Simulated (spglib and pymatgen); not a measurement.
Lu2CCl2 in R-3m

Space group R-3m, hexagonal axes (No. 166); a = b = 3.5868 Å, c = 27.4578 Å, α = β = 90.00°, γ = 120.00°

| atom | site | symmetry | x | y | z |
|---|---|---|---|---|---|
| Lu | 6c | 3m | 0.0000 | 0.0000 | 0.1197 |
| C | 3b | -3m | 0.0000 | 0.0000 | 0.5000 |
| Cl | 6c | 3m | 0.0000 | 0.0000 | 0.2762 |

In the conventional cell, repeated periodically, the C atom at (0.0000, 0.0000, 0.5000) of the first cell is removed; no atom relaxes.

Task: Give the symmetry of the changed crystal and its independent sites.

Result: Trigonal, point group -3m (order 12, from 12), Pearson symbol hP14. Sites in one of the equivalent settings:

Space group P-3m1 (No. 164); a = b = 3.587 Å, c = 27.458 Å, α = β = 90.00°, γ = 120.00°

```
atom  site  symmetry       x       y       z
----  ----  --------  ------  ------  ------
Lu      2d       3m.  0.6667  0.3333  0.2136
Lu      2c       3m.  0.0000  0.0000  0.1197
C       2d       3m.  0.3333  0.6667  0.1667
Cl      2c       3m.  0.0000  0.0000  0.2762
Cl      2d       3m.  0.6667  0.3333  0.0571
Lu      2d       3m.  0.6667  0.3333  0.4531
Cl      2d       3m.  0.3333  0.6667  0.3905
```

Coordinates from mp-573376 of the Materials Project (computed, not measured). (spglib and pymatgen; tolerance 0.01 Å.)
